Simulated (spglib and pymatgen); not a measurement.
**YbCu₅: one structure**

An unreduced description of a crystal follows.

```
CELL_PARAMETERS angstrom
     -5.05512    -3.74210    -1.34517
     -1.16435    -0.46986    -9.44251
      2.81601    -1.82318     3.66487
ATOMIC_POSITIONS crystal
  Cu 0.75465 0.64086 0.28410
  Cu 0.92132 0.30753 0.11743
  Cu 0.08798 0.47420 0.95077
  Cu 0.50465 0.39086 0.03410
  Cu 0.00465 0.89086 0.53410
  Cu 0.25465 0.14086 0.28410
  Cu 0.42132 0.80753 0.61743
  Cu 0.25465 0.14086 0.78410
  Cu 0.58798 0.97420 0.45077
  Cu 0.75465 0.64086 0.78410
  Yb 0.25465 0.64086 0.78410
  Yb 0.75465 0.14086 0.28410
```

Find the space group, the conventional cell and the occupied Wyckoff positions.

Hexagonal, point group 6/mmm, Pearson symbol hP6; the primitive cell holds 6 atoms. Sites, in one of the equivalent choices of origin:

Space group P6/mmm (No. 191); a = b = 4.968 Å, c = 4.084 Å, α = β = 90.00°, γ = 120.00°

| atom | site | symmetry | x | y | z |
|---|---|---|---|---|---|
| Yb | 1a | 6/mmm | 0.0000 | 0.0000 | 0.0000 |
| Cu | 2c | -6m2 | 0.3333 | 0.6667 | 0.0000 |
| Cu | 3g | mmm | 0.5000 | 0.5000 | 0.5000 |

The structure is the DFT-relaxed one (GGA, GGA+U or r2SCAN) of Materials Project entry mp-1607. (spglib and pymatgen; tolerance 0.01 Å.)
